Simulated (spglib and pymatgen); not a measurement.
## KVCl3 in P6₃/mmc

Space group P6₃/mmc (No. 194); a = 6.915 Å, b = 6.915 Å, c = 6.160 Å, α = 90.00°, β = 90.00°, γ = 120.00°

```csv
atom,site,symmetry,x,y,z
K,2d,-6m2,0.6667,0.3333,0.2500
V,2a,-3m.,0.0000,0.0000,0.0000
Cl,6h,mm2,0.1629,0.3258,0.2500
```

All Cl atoms are moved by 0.15 Å along [010], the rest is kept.

### Question
What space group results, and how do the sites split?

### Answer
Orthorhombic, point group mm2 (order 4, from 24), Pearson symbol oS20. Sites in one of the equivalent settings:

Space group Ama2 (No. 40); a = 6.160 Å, b = 11.977 Å, c = 6.915 Å, α = β = γ = 90.00°

```csv
atom,site,symmetry,x,y,z
K,4b,m..,0.2500,0.3333,0.0000
V,4a,..2,0.0000,0.0000,0.0000
Cl,4b,m..,0.7500,0.1629,0.0217
Cl,4b,m..,0.2500,0.0814,0.2660
Cl,4b,m..,0.2500,0.0814,0.7774
```

Structure: Materials Project mp-1205604, relaxed with DFT. Worked out with spglib and pymatgen to 0.01 Å.
